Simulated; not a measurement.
The structure below was handed to an optimiser as a first guess. Al(Me)3(NH3), multiplicity 1.

```xyz
17

Al    -0.2117     0.1251     0.1844
C      0.0993     2.0233    -0.0940
H      0.8793     2.3410    -0.7774
H      0.2683     2.5858     0.8674
H     -0.8258     2.5660    -0.4964
C      0.4114    -0.6722     1.9095
H      0.8704     0.0361     2.5846
H      1.1194    -1.5110     1.8011
H     -0.4158    -1.1406     2.4727
C     -1.7981    -0.7541    -0.7461
H     -2.5261    -0.0251    -1.0003
H     -2.3105    -1.4506    -0.0609
H     -1.5488    -1.3132    -1.6324
N      1.3467    -0.5830    -1.0609
H      1.3825    -1.6108    -0.9931
H      2.1735    -0.1973    -0.8954
H      1.0860    -0.4194    -2.0628
```
Charge 0, spin multiplicity 1.

Method: PBE0/def2-TZVP, unrestricted.

After 26 energy evaluations the energy has fallen by 11.7 kcal/mol and the intended bonds are there, in a shape that is four-coordinate with largest angles of 117° and 117°. The end point (C3v): minimum.

Final geometry:
```xyz
17

Al    -0.1900     0.0933     0.1603
C      0.0364     2.0407    -0.1371
H      1.0271     2.4085     0.1555
H     -0.6865     2.6111     0.4575
H     -0.1262     2.3388    -1.1797
C      0.4373    -0.6340     1.8951
H      1.4286    -0.2647     2.1838
H      0.4810    -1.7296     1.9119
H     -0.2417    -0.3452     2.7056
C     -1.7799    -0.7654    -0.6563
H     -2.6919    -0.4895    -0.1144
H     -1.7351    -1.8608    -0.6367
H     -1.9436    -0.4653    -1.6982
N      1.3003    -0.6384    -1.0968
H      1.3276    -1.6527    -1.0783
H      2.2140    -0.2977    -0.8158
H      1.1424    -0.3491    -2.0566
```

No other multiplicity that converged ends lower. At the end point <S²> = 0.00. Bonds are judged by distance (1.2 times the sum of covalent radii, 1.32 for bridging hydrogen, 1.5 where pieces are held stiffly; atoms across a flat four-ring of two O, N, S or halogen bridges, and doubly bridged s-block atoms, are not joined).
